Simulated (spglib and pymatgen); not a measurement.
Space group Fm-3m (No. 225); a = b = c = 10.657 Å, α = β = γ = 90.00°

```tsv
atom	site	symmetry	x	y	z
Al	4a	m-3m	0.0000	0.0000	0.0000
Ni	48h	m.m2	0.0000	0.1671	0.1671
Ni	32f	.3m	0.3786	0.3786	0.3786
B	24e	4m.m	0.0000	0.0000	0.2762
B	32f	.3m	0.1899	0.1899	0.1899
```

Q: How many optical modes are there at Γ, of which symmetry, and which show in IR and Raman spectra?

A: Point group m-3m, 35 atoms in the primitive cell, 105 modes. Γ = 4A1g + A2g + 5Eg + 5T1g + 7T2g + 3A2u + 3Eu + 10T1u + 5T2u. Acoustic: T1u. IR active: 9T1u. Raman active: 4A1g + 5Eg + 7T2g. Silent: A2g + 5T1g + 3A2u + 3Eu + 5T2u. (Labels as in phonopy's character tables, standard setting.)

Coordinates from mp-505473 of the Materials Project (computed, not measured). By spglib and pymatgen, symprec 0.01 Å.
